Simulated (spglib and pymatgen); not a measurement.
**LaNdAl4 in F-43m**

Space group F-43m (No. 216); a = 8.0773 Å, b = 8.0773 Å, c = 8.0773 Å, α = 90.00°, β = 90.00°, γ = 90.00°

```json
[
 {"atom": "La", "site": "4d", "symmetry": "-43m", "x": "0.7500", "y": "0.7500", "z": "0.7500"},
 {"atom": "Nd", "site": "4a", "symmetry": "-43m", "x": "0.0000", "y": "0.0000", "z": "0.0000"},
 {"atom": "Al", "site": "16e", "symmetry": ".3m", "x": "0.3751", "y": "0.3751", "z": "0.3751"}
]
```

### Question
Describe the stacking of atomic layers parallel to (001) and the surface mesh of an ideal cut.

### Answer
Surface mesh 5.711 Å × 5.711 Å, angle 90.0°, area 32.62 Å². The stacking repeats (up to a lateral shift) every 4.039 Å. Layers (atoms within 0.1 Å grouped), per mesh:

| layer | height (Å) | atoms | gap to next (Å) |
|---|---|---|---|
| 1 | 0.00 | La | 1.01 |
| 2 | 1.01 | Al2 | 1.01 |
| 3 | 2.02 | Nd | 1.01 |
| 4 | 3.03 | Al2 | 1.01 |

Coordinates from mp-1222785 of the Materials Project (computed, not measured). (spglib and pymatgen; tolerance 0.01 Å.)
